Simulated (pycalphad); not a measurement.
## Effect of Cu content in Al-Cu

Source of the numbers: pycalphad with the COST 507 light-alloy database (1999); pressure 1 atm. The data set is of 1999 and partly superseded. Phase fractions are per mole of atoms.

```tsv
alloy	liquidus (K)	first solid	solidus (K)	phases at 525 K
Al-0.86Cu (at.%)	928	fcc	883	fcc 0.98, ALCU_THETA 0.02
Al-1.71Cu (at.%)	923	fcc	846	fcc 0.95, ALCU_THETA 0.05
Al-2.56Cu (at.%)	918	fcc	821	fcc 0.93, ALCU_THETA 0.07
Al-6.84Cu (at.%)	893	fcc	821	fcc 0.80, ALCU_THETA 0.20
```

Database names, with the compositions (at.%) that they take in these runs: ALCU_THETA: Al 67 Cu 32.
